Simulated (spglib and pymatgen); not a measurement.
The cell below is in an arbitrary setting: basis, origin, orientation and order of atoms are not standard.

```cif
data_Ga2Tb
_chemical_formula_sum 'Ga2 Tb1'
_space_group_name_H-M_alt 'P 1'
_space_group_IT_number 1
_cell_length_a 4.14528
_cell_length_b 5.88395
_cell_length_c 5.88395
_cell_angle_alpha 41.568
_cell_angle_beta 45.210
_cell_angle_gamma 45.210
loop_
_space_group_symop_operation_xyz
  'x, y, z'
loop_
_atom_site_label
_atom_site_type_symbol
_atom_site_fract_x
_atom_site_fract_y
_atom_site_fract_z
_atom_site_occupancy
Ga1 Ga 0.67952 0.36735 0.30821 1
Ga2 Ga 0.01285 0.70068 0.64154 1
Tb1 Tb 0.84619 0.03401 0.97487 1
```

Problem. What is the symmetry of this crystal? Give space group, standard cell and sites.

Solution. Hexagonal, point group 6/mmm, Pearson symbol hP3; the primitive cell holds 3 atoms. Sites, in one of the equivalent choices of origin:

Space group P6/mmm (No. 191); a = 4.176 Å, b = 4.176 Å, c = 4.145 Å, α = 90.00°, β = 90.00°, γ = 120.00°

```tsv
atom	site	symmetry	x	y	z
Tb	1a	6/mmm	0.0000	0.0000	0.0000
Ga	2d	-6m2	0.3333	0.6667	0.5000
```

Structure: Materials Project mp-2684, relaxed with DFT. By spglib and pymatgen, symprec 0.01 Å.
